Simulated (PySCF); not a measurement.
Computed shifts of a molecule C2H4ClFSi2, PBE0/pcSseg-1 (PySCF), GIAO, gas phase, atoms alike by connectivity averaged where their shifts nearly agree, in ppm (number of nuclei): ¹⁹F: -152.3 (1). ²⁹Si: -25.3 (1), -92.2 (1). ¹³C: 118.8 (1), 118.8 (1). ¹H: 5.73 (1), 4.68 (3). References: ¹⁹F against CFCl3 (σ = 167.2 ppm); ²⁹Si against TMS (σ = 352.7 ppm); ³⁵Cl against HCl (σ = 945.9 ppm); ¹³C against TMS (σ = 186.3 ppm); ¹H against TMS (σ = 31.56 ppm), references at their B3LYP-D3(BJ)/def2-TZVP geometries, non-relativistic (without spin–orbit terms, shifts of atoms bonded to Cl or Br come out too high). The structure is a stationary point at PBE-D3(BJ)/def2-SVP. One conformer was computed; it need not be the lowest.

Q: Which molecule gave these data?
A. FC1=C(Cl)[SiH2][SiH2]1
B. F[SiH2]C#C[SiH2]Cl
C. F[Si@@H](Cl)C#C[SiH3]
D. C#C[Si@H](F)[SiH2]Cl

A: C, F[Si@@H](Cl)C#C[SiH3]
